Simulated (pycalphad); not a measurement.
Source of the numbers: pycalphad with the COST 507 light-alloy database (1999); pressure 1 atm. The database dates from 1999; later assessments differ in places, in temperatures and in the compounds included. Kinetics are ignored, which matters at the lower temperatures.

**Mg-0.33Zn-1.26Cu (at.%): equilibrium cooling sequence**

| T (°C) | phases above | phases below |
|---|---|---|
| 636.7 | liquid | hcp + liquid |
| 473.4 | hcp + liquid | CUMG2 + hcp + liquid |
| 455.0 | CUMG2 + hcp + liquid | CUMG2 + hcp |
| 354.1 | CUMG2 + hcp | CUMG2 + hcp + LAVES_C15 |

Changes were sought between steps of 20 K, so a narrower field can be missed.

Database names, with the compositions (at.%) that they take in these runs: CUMG2: Mg 67 Cu 33; LAVES_C15: Zn 33-36 Mg 33 Cu 30-33.
